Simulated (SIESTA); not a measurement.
Input and output of a self-consistent single point for HfO₂ (Fm-3m, 3 atoms in the cell) (SIESTA).

Method of the run: GGA PBEsol, numerical atomic orbitals DZP, PseudoDojo PBEsol standard norm-conserving potentials (rewritten from UPF to PSML) (SIESTA 5.4.2).

```
HfO2
1.0
    0.00000     2.54178     2.54178
    2.54178     0.00000     2.54178
    2.54178     2.54178     0.00000
Hf O
1 2
Cartesian
  0.00000   0.00000   0.00000
  1.27089   1.27089   1.27089
  3.81267   3.81267   3.81267
```

Reference input (self-consistent single point, DFT, GGA PBE, numerical atomic orbitals DZP, PseudoDojo PBE standard norm-conserving potentials (rewritten from UPF to PSML)): XC.functional = GGA; XC.authors = PBE; potentials = PseudoDojo PBE standard; PAO.BasisSize = DZP; PAO.EnergyShift = 0.01 Ry; MeshCutoff = 400 Ry; kgrid.MonkhorstPack = 9 9 9; OccupationFunction = FD; ElectronicTemperature = 0.02 eV; MaxSCFIterations = 150; SCF.Mixer.Method = Pulay; SCF.Mixer.Weight = 0.2. This run's input differs from it in these lines:

```diff
@@ -1,2 +1,2 @@
-# files in the folder: Hf.psml O.psml (PseudoDojo PBE standard)
+# files in the folder: Hf.psml O.psml (PseudoDojo PBEsol standard)
 SystemName  HfO2
@@ -24,3 +24,3 @@
 XC.functional                GGA
-XC.authors                   PBE
+XC.authors                   PBEsol
 PAO.BasisSize                DZP
```

Log, with long lists cut:

```
        iscf     Eharris(eV)        E_KS(eV)     FreeEng(eV)     dDmax    Ef(eV) dHmax(eV)
   scf:    1    -2423.524344    -2430.792714    -2430.792714  1.409654 -5.463912  8.813191
   scf:    2    -2438.164619    -2434.996260    -2434.996260  0.194000 -3.850774  5.025611
   scf:    3    -2436.425229    -2436.157870    -2436.157870  0.204680 -2.298739  1.113056
   scf:    4    -2436.050907    -2436.146609    -2436.146609  0.062966 -2.712933  0.920817
   scf:    5    -2436.168466    -2436.197024    -2436.197024  0.063410 -3.243534  0.352737
   scf:    6    -2436.209101    -2436.206572    -2436.206572  0.018660 -3.080491  0.025740
   scf:    7    -2436.206594    -2436.206591    -2436.206591  0.001101 -3.094932  0.003712
   scf:    8    -2436.206592    -2436.206592    -2436.206592  0.000180 -3.093793  0.000642
   scf:    9    -2436.206592    -2436.206592    -2436.206592  0.000048 -3.093494  0.000172
SCF Convergence by DM+H criterion
max |DM_out - DM_in|         :     0.0000478408
max |H_out - H_in|      (eV) :     0.0001721317
SCF cycle converged after 9 iterations

Using DM_out to compute the final energy and forces

siesta: E_KS(eV) =            -2436.2066

siesta: E_KS - E_eggbox =     -2436.2066

siesta: Atomic forces (eV/Ang):
     1    0.000000    0.000000    0.000000
     2    0.000091    0.000091    0.000091
     3   -0.000091   -0.000091   -0.000091
   Tot   -0.000000   -0.000000   -0.000000
   Max    0.000091
   Res    0.000075    sqrt( Sum f_i^2 / 3N )
   Max    0.000091    constrained

Stress tensor Voigt[x,y,z,yz,xz,xy] (kbar):       64.39       64.39       64.39       -0.06       -0.06       -0.06
(Free)E + p*V (eV/cell)    -2437.5265
Target enthalpy (eV/cell)    -2436.2066

   [... lines left out ...]
siesta: FreeEng =     -2436.206592
siesta: Cell volume =         32.843002 Ang**3
siesta:         -64.38654220        -64.37519972  kBar
   [... lines left out ...]
              0.007   0.007   0.007   0.007   0.007
   3  6.605   1.752  -0.001   1.747   1.747   1.747  -0.141  -0.141  -0.141
              0.007   0.007   0.007   0.007   0.007

mulliken: Qtot =       24.000

Mulliken Atomic Populations:
Atom #   charge [q] valence [e]  Species
     1     1.209806   10.790194  Hf
     2    -0.604903    6.604903  O
     3    -0.604903    6.604903  O
 Total     0.000000
```

The run converged in 9 iterations. Against the reference run the pressure goes from 2.42 to -6.44 GPa and the gap on the mesh goes from 3.717 to 3.632 eV.

The starting cell has typed, rounded lattice constants, without a prior relaxation at this level. Its lattice was rescaled by a random factor within 2.5 % of one. Spin-orbit coupling is off. Values carry the incompleteness of an atom-centred basis. With a pressure of about -6 GPa the cell is away from its equilibrium volume at this level.

Cost on one core of a shared machine: roughly 40 s.
